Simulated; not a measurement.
Dissociation curve of N₂, singlet.

Levels of theory: CASSCF(10,8)/aug-cc-pVTZ; MRCISD+Q = FIC MRCISD+Q on CASSCF(10,8)/aug-cc-pVTZ, frozen core.

Energies relative to the lowest point of each curve near equilibrium, in kcal/mol:

```json
[
 {"R / Å": "0.93", "CASSCF(10,8)": "77.9"},
 {"R / Å": "0.98", "CASSCF(10,8)": "34.9"},
 {"R / Å": "1.09", "CASSCF(10,8)": "0.4"},
 {"R / Å": "1.11", "CASSCF(10,8)": "0.0"},
 {"R / Å": "1.15", "CASSCF(10,8)": "2.9"},
 {"R / Å": "1.28", "CASSCF(10,8)": "32.8"},
 {"R / Å": "1.46", "CASSCF(10,8)": "91.7"},
 {"R / Å": "1.64", "CASSCF(10,8)": "144.4"},
 {"R / Å": "1.95", "CASSCF(10,8)": "196.4"},
 {"R / Å": "2.41", "CASSCF(10,8)": "210.8"},
 {"R / Å": "3.22", "CASSCF(10,8)": "211.8"},
 {"R / Å": "3.82", "CASSCF(10,8)": "211.8"}
]
```

Task: What does MRCISD+Q give at the same points?

Result: 0.93: 77.2; 0.98: 34.4; 1.09: 0.3; 1.11: 0.0; 1.15: 2.9; 1.28: 32.6; 1.46: 90.2; 1.64: 141.4; 1.95: 194.1; 2.41: 213.9; 3.22: 217.2; 3.82: 217.6 (kcal/mol).
